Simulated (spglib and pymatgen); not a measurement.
Simulated powder pattern, Co Kα, λ = 1.79026 Å (kinematic, ideal powder, no thermal factors, no anomalous dispersion; the 14 strongest lines at most, above 1 %, up to 2θ = 90°):

```
2θ (°)  I/Imax (%)
------  ----------
33.11          100
34.82           87
37.84           22
39.39           21
41.02           16
55.76           27
55.89           16
57.03           27
60.40           12
65.35           13
66.40           12
66.41           15
68.69           12
71.75           12
```

Task: To which candidate does the pattern belong?
A. TbHO2, P2₁/m (No. 11), a = 4.3076 Å, b = 3.6589 Å, c = 5.9957 Å, α = γ = 90.00°, β = 109.03°
B. Tb2SbO2, I4/mmm (No. 139), a = b = 3.8496 Å, c = 13.3279 Å, α = β = γ = 90.00°
C. TbNbO4, C2/c (No. 15), a = 7.1232 Å, b = 11.0432 Å, c = 5.1227 Å, α = γ = 90.00°, β = 131.77°
D. TbOF, R-3m, hexagonal axes (No. 166), a = b = 3.8109 Å, c = 18.9771 Å, α = β = 90.00°, γ = 120.00°

Result: C, TbNbO4, C2/c (No. 15), a = 7.1232 Å, b = 11.0432 Å, c = 5.1227 Å, α = γ = 90.00°, β = 131.77°

Other candidates: TbHO2, DFT-relaxed, Materials Project mp-1079758; TbOF, DFT-relaxed, Materials Project mp-14093; Tb2SbO2, DFT-relaxed, Materials Project mp-755713.

Structure: Materials Project mp-12647, relaxed with DFT. Worked out with spglib and pymatgen to 0.01 Å.
